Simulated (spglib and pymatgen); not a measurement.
Space group Pmmn, origin choice 1 (No. 59); a = 3.689 Å, b = 10.425 Å, c = 12.117 Å, α = β = γ = 90.00°

```json
[
 {"atom": "Y", "site": "2b", "symmetry": "mm2", "x": "0.5000", "y": "0.0000", "z": "0.4787"},
 {"atom": "Y", "site": "4e", "symmetry": "m..", "x": "0.5000", "y": "0.1826", "z": "0.2060"},
 {"atom": "Co", "site": "2a", "symmetry": "mm2", "x": "0.0000", "y": "0.0000", "z": "0.8451"},
 {"atom": "Co", "site": "2a", "symmetry": "mm2", "x": "0.0000", "y": "0.0000", "z": "0.2966"},
 {"atom": "Co", "site": "2b", "symmetry": "mm2", "x": "0.5000", "y": "0.0000", "z": "0.0130"},
 {"atom": "Co", "site": "4e", "symmetry": "m..", "x": "0.0000", "y": "0.1668", "z": "0.0049"},
 {"atom": "Co", "site": "4e", "symmetry": "m..", "x": "0.0000", "y": "0.2033", "z": "0.5693"},
 {"atom": "Co", "site": "4e", "symmetry": "m..", "x": "0.0000", "y": "0.3804", "z": "0.2898"},
 {"atom": "P", "site": "2a", "symmetry": "mm2", "x": "0.0000", "y": "0.0000", "z": "0.1176"},
 {"atom": "P", "site": "2a", "symmetry": "mm2", "x": "0.0000", "y": "0.0000", "z": "0.6574"},
 {"atom": "P", "site": "4e", "symmetry": "m..", "x": "0.0000", "y": "0.1899", "z": "0.3848"},
 {"atom": "P", "site": "4e", "symmetry": "m..", "x": "0.0000", "y": "0.3465", "z": "0.1061"}
]
```

**Question.** List all atoms of the conventional cell.

**Answer.** 36 atoms, in fractional coordinates:

```json
[
 {"atom": "Y", "x": "0.0000", "y": "0.5000", "z": "0.5213"},
 {"atom": "Y", "x": "0.5000", "y": "0.0000", "z": "0.4787"},
 {"atom": "Y", "x": "0.0000", "y": "0.3174", "z": "0.7940"},
 {"atom": "Y", "x": "0.0000", "y": "0.6826", "z": "0.7940"},
 {"atom": "Y", "x": "0.5000", "y": "0.1826", "z": "0.2060"},
 {"atom": "Y", "x": "0.5000", "y": "0.8174", "z": "0.2060"},
 {"atom": "Co", "x": "0.0000", "y": "0.0000", "z": "0.8451"},
 {"atom": "Co", "x": "0.5000", "y": "0.5000", "z": "0.1549"},
 {"atom": "Co", "x": "0.0000", "y": "0.0000", "z": "0.2966"},
 {"atom": "Co", "x": "0.5000", "y": "0.5000", "z": "0.7034"},
 {"atom": "Co", "x": "0.0000", "y": "0.5000", "z": "0.9870"},
 {"atom": "Co", "x": "0.5000", "y": "0.0000", "z": "0.0130"},
 {"atom": "Co", "x": "0.0000", "y": "0.1668", "z": "0.0049"},
 {"atom": "Co", "x": "0.0000", "y": "0.8332", "z": "0.0049"},
 {"atom": "Co", "x": "0.5000", "y": "0.3332", "z": "0.9951"},
 {"atom": "Co", "x": "0.5000", "y": "0.6668", "z": "0.9951"},
 {"atom": "Co", "x": "0.0000", "y": "0.2033", "z": "0.5693"},
 {"atom": "Co", "x": "0.0000", "y": "0.7967", "z": "0.5693"},
 {"atom": "Co", "x": "0.5000", "y": "0.2967", "z": "0.4307"},
 {"atom": "Co", "x": "0.5000", "y": "0.7033", "z": "0.4307"},
 {"atom": "Co", "x": "0.0000", "y": "0.3804", "z": "0.2898"},
 {"atom": "Co", "x": "0.0000", "y": "0.6196", "z": "0.2898"},
 {"atom": "Co", "x": "0.5000", "y": "0.1196", "z": "0.7102"},
 {"atom": "Co", "x": "0.5000", "y": "0.8804", "z": "0.7102"},
 {"atom": "P", "x": "0.0000", "y": "0.0000", "z": "0.1176"},
 {"atom": "P", "x": "0.5000", "y": "0.5000", "z": "0.8824"},
 {"atom": "P", "x": "0.0000", "y": "0.0000", "z": "0.6574"},
 {"atom": "P", "x": "0.5000", "y": "0.5000", "z": "0.3426"},
 {"atom": "P", "x": "0.0000", "y": "0.1899", "z": "0.3848"},
 {"atom": "P", "x": "0.0000", "y": "0.8101", "z": "0.3848"},
 {"atom": "P", "x": "0.5000", "y": "0.3101", "z": "0.6152"},
 {"atom": "P", "x": "0.5000", "y": "0.6899", "z": "0.6152"},
 {"atom": "P", "x": "0.0000", "y": "0.3465", "z": "0.1061"},
 {"atom": "P", "x": "0.0000", "y": "0.6535", "z": "0.1061"},
 {"atom": "P", "x": "0.5000", "y": "0.1535", "z": "0.8939"},
 {"atom": "P", "x": "0.5000", "y": "0.8465", "z": "0.8939"}
]
```

Coordinates from mp-1203265 of the Materials Project (computed, not measured). (spglib and pymatgen; tolerance 0.01 Å.)
